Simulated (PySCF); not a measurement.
Gas-phase reaction: 2 AlHCl₂ = AlCl₃ + AlCl + 2 H

Method: PySCF energies plus ideal-gas RRHO corrections (1 bar). † marks an energy on the PBE0/def2-TZVP geometry and frequencies. CCSD(T) freezes the core. Open shells (unrestricted): H (multiplicity 2); the rest are closed-shell singlets. AlHCl₂: computed as isolated molecules; such fragments, hydroxides, amides, oligomers or adducts are transient or little studied in the gas. CCSD(T) isn't extrapolated to the basis-set limit.

CCSD(T)/def2-TZVPP† gives ΔH°(298 K) = 508 kJ.

**Question.** What do CCSD(T)/def2-SVP†, PBE/def2-TZVP†, r2SCAN/def2-TZVP† give?

**Answer.** CCSD(T)/def2-SVP†: 492 kJ; PBE/def2-TZVP†: 487 kJ; r2SCAN/def2-TZVP†: 520 kJ. For scale, ΔH°(298 K) is 508 kJ at this level, 504 kJ at ωB97M-V/def2-TZVP†, and runs from 409 to 781 kJ over the 20 levels computed.
